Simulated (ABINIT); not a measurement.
# A self-consistent single point of AlNi (Pm-3m, 2 atoms in the cell) with ABINIT

Method of the run: PBE, norm-conserving pseudopotentials (PseudoDojo nc-sr-05 PBE standard) (plane waves; ABINIT).

The input file:

```
# AlNi, PseudoDojo nc-sr-05 PBE standard
pp_dirpath "./"
pseudos "Al.upf, Ni.upf"
acell 2.8668590000 2.8668590000 2.8668590000 Angstrom
rprim
         1.0000000000    0.0000000000    0.0000000000
         0.0000000000    1.0000000000    0.0000000000
         0.0000000000    0.0000000000    1.0000000000
natom 2
ntypat 2
znucl 13 28
typat 1 2
xcart
         2.7087891740    2.7087891740    2.7087891740
         0.0000000000    0.0000000000    0.0000000000
ecut 49 Ha
ixc 11
occopt 7
tsmear 0.136 eV
nband 16
kptopt 1
ngkpt 11 11 11
nshiftk 1
shiftk 0 0 0
nstep 50
tolvrs 1.0e-10
prtwf 0
prtden 0
enunit 2
```

Log, with long lists cut:

```
 Symmetries : space group Pm -3 m (#221); Bravais cP (primitive cubic)

 -outvars: echo values of preprocessed input variables --------
            acell      5.4175783716E+00  5.4175783716E+00  5.4175783716E+00 Bohr
             ecut      4.90000000E+01 Hartree
           enunit           2
              ixc          11
         kptrlatt       11    0    0      0   11    0      0    0   11
          kptrlen      5.95933621E+01
            natom           2
            nband          16
            ngfft          36      36      36
             nkpt          56
            nstep          50
             nsym          48
           ntypat           2
           occopt           7
          spgroup         221
           tolvrs      1.00000000E-10
           tsmear      4.99790825E-03 Hartree
            typat      1  2
             xred      4.9999999782E-01  4.9999999782E-01  4.9999999782E-01
                      -2.1779473780E-09 -2.1779473780E-09 -2.1779473780E-09
            znucl       13.00000   28.00000

== DATASET  1 ==================================================================

 Exchange-correlation functional for the present dataset will be:
  GGA: Perdew-Burke-Ernzerhof functional - ixc=11
 Citation for XC functional:
  J.P.Perdew, K.Burke, M.Ernzerhof, PRL 77, 3865 (1996)

 Real(R)+Recip(G) space primitive vectors, cartesian coordinates (Bohr,Bohr^-1):
 R(1)=  5.4175784  0.0000000  0.0000000  G(1)=  0.1845843  0.0000000  0.0000000
 R(2)=  0.0000000  5.4175784  0.0000000  G(2)=  0.0000000  0.1845843  0.0000000
 R(3)=  0.0000000  0.0000000  5.4175784  G(3)=  0.0000000  0.0000000  0.1845843
 Unit cell volume ucvol=  1.5900677E+02 bohr^3
 Angles (23,13,12)=  9.00000000E+01  9.00000000E+01  9.00000000E+01 degrees

 getcut: wavevector=  0.0000  0.0000  0.0000  ngfft=  36  36  36
         ecut(hartree)=     49.000   => boxcut(ratio)=   2.10879

12 -101130 2 -1 1876                          pspcod,pspxc,lmax,lloc,mmax
     nproj     2     2     2

12 -101130 2 -1 1372                          pspcod,pspxc,lmax,lloc,mmax
     nproj     2     2     2

   4.96560823E+02                                ecore*ucvol(ha*bohr**3)

_setup2: Arith. and geom. avg. npw (full set) are    2604.699    2604.684

--- !BeginCycle
solver: {iscf: 7, nstep: 50, nline: 4, wfoptalg: 0, }
tolerances: {tolvrs: 1.00E-10, }
...

     iter   Etot(hartree)      deltaE(h)  residm     vres2
 ETOT  1  -169.70713969444    -1.697E+02 4.325E-01 2.997E+01
 ETOT  2  -169.79495207860    -8.781E-02 6.382E-02 1.531E+03
 ETOT  3  -170.03652534184    -2.416E-01 2.745E-02 5.267E+02
 ETOT  4  -170.04421262859    -7.687E-03 4.777E-03 4.924E+02
 ETOT  5  -170.14397110765    -9.976E-02 5.222E-03 5.427E+01
 ETOT  6  -170.15595342989    -1.198E-02 2.004E-03 6.250E-01
 ETOT  7  -170.15608360718    -1.302E-04 1.387E-03 7.952E-02
 ETOT  8  -170.15610150745    -1.790E-05 7.508E-04 3.682E-04
 ETOT  9  -170.15610157562    -6.817E-08 4.962E-04 9.562E-05
 ETOT 10  -170.15610159501    -1.939E-08 2.966E-04 1.539E-06
 ETOT 11  -170.15610159534    -3.282E-10 2.404E-04 8.342E-09
 ETOT 12  -170.15610159534    -2.387E-12 1.294E-04 6.520E-11

 At SCF step   12       vres2   =  6.52E-11 < tolvrs=  1.00E-10 =>converged.

 Cartesian components of stress tensor (hartree/bohr^3)
  sigma(1 1)= -1.58414364E-04  sigma(3 2)=  0.00000000E+00
  sigma(2 2)= -1.58414364E-04  sigma(3 1)=  0.00000000E+00
  sigma(3 3)= -1.58414364E-04  sigma(2 1)=  0.00000000E+00

 ----iterations are completed or convergence reached----

 reduced coordinates (array xred) for    2 atoms
       0.499999997822      0.499999997822      0.499999997822
      -0.000000002178     -0.000000002178     -0.000000002178
 cartesian forces (eV/Angstrom) at end:
    1     -0.00000000000000    -0.00000000000000    -0.00000000000000
    2     -0.00000000000000    -0.00000000000000    -0.00000000000000
 frms,max,avg= 0.0000000E+00 0.0000000E+00   0.000E+00  0.000E+00  0.000E+00 e/A
 length scales=  5.417578371598  5.417578371598  5.417578371598 bohr
              =  2.866859000000  2.866859000000  2.866859000000 angstroms
 Fermi (or HOMO) energy (hartree) =   0.38088   Average Vxc (hartree)=  -0.44901
 Eigenvalues (hartree) for nkpt=  56  k points:
 kpt#   1, nband= 16, wtk=  0.00075, kpt=  0.0000  0.0000  0.0000 (reduced coord)
  -3.41793   -1.96186   -1.96186   -1.96186   -0.03294    0.26002    0.26002    0.32383
   0.32383    0.32383    0.58483    0.58483    0.58483    0.68132    0.68132    0.89465
      occupation numbers for kpt#   1
   2.00000    2.00000    2.00000    2.00000    2.00000    2.00000    2.00000    2.00000
   2.00000    2.00000    0.00000    0.00000    0.00000    0.00000    0.00000    0.00000
 prteigrs : prtvol=0 or 1, do not print more k-points.

 Fermi (or HOMO) energy (eV) =  10.36431   Average Vxc (eV)= -12.21809
 Eigenvalues (   eV  ) for nkpt=  56  k points:
 kpt#   1, nband= 16, wtk=  0.00075, kpt=  0.0000  0.0000  0.0000 (reduced coord)
 -93.00661  -53.38494  -53.38494  -53.38494   -0.89638    7.07542    7.07542    8.81186
   8.81186    8.81186   15.91396   15.91396   15.91396   18.53974   18.53974   24.34472
 prteigrs : prtvol=0 or 1, do not print more k-points.

--- !EnergyTerms
comment             : Components of total free energy in Hartree
kinetic             :  8.00212435641208E+01
hartree             :  6.37041824772774E+01
xc                  : -2.26037175616798E+01
Ewald energy        : -9.51928218369048E+01
psp_core            :  3.12289113411417E+00
local_psp           : -1.73098939768588E+02
non_local_psp       : -2.61085642726130E+01
internal            : -1.70155726264274E+02
'-kT*entropy'       : -3.75331067679419E-04
total_energy        : -1.70156101595341E+02
total_energy_eV     : -4.63018299663199E+03
band_energy         : -1.51816711381026E+01
...

-Cartesian components of stress tensor (GPa)         [Pressure=  4.6607E+00 GPa]
- sigma(1 1)= -4.66071070E+00  sigma(3 2)=  0.00000000E+00
- sigma(2 2)= -4.66071070E+00  sigma(3 1)=  0.00000000E+00
- sigma(3 3)= -4.66071070E+00  sigma(2 1)=  0.00000000E+00

 Calculation completed.
```

The run converged in 12 iterations.

The starting cell comes from a database of computed structures (which also holds hypothetical and non-ambient phases and stackings), without a prior relaxation at this level. Its lattice was rescaled by a random factor within 2.5 % of one. Spin polarisation is off. With a pressure of about 5 GPa the cell is away from its equilibrium volume at this level.

Cost on one core of a shared machine: roughly 60 s.
